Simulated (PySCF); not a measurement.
Gas-phase reaction: SiF3NH2 + SiN ⇌ F + 2 SiHF + 2 N

Method: PySCF energies plus ideal-gas RRHO corrections (1 bar). † marks an energy on the PBE0/def2-TZVP geometry and frequencies; other levels use their own. 6-31G* has spherical d functions here. Open shells (unrestricted): SiN (multiplicity 2), F (multiplicity 2), N (multiplicity 4); the rest are closed-shell singlets. Spin-orbit splitting is ignored; it lowers the true energy and changes the entropy of F. B3LYP is the form with VWN-RPA correlation. SiF3NH2, SiHF: computed as isolated molecules; such fragments, hydroxides, amides, oligomers or adducts are transient or little studied in the gas.

```
level               ΔH°(298 K), kJ
------------------  --------------
B3LYP/6-31G*                  1471
PBE/def2-TZVP†                1608
PBE0/def2-QZVP†               1534
PBE0/def2-SVP†                   ?
PBE0/def2-TZVP                1523
LDA/def2-TZVP†                   ?
ωB97M-V/def2-TZVP†               ?
ωB97X-V/def2-TZVP†               ?
```

**Question.** What belongs in the gaps?

**Answer.** 
- PBE0/def2-SVP†, ΔH°(298 K), kJ: 1481
- LDA/def2-TZVP†, ΔH°(298 K), kJ: 1853
- ωB97M-V/def2-TZVP†, ΔH°(298 K), kJ: 1519
- ωB97X-V/def2-TZVP†, ΔH°(298 K), kJ: 1523
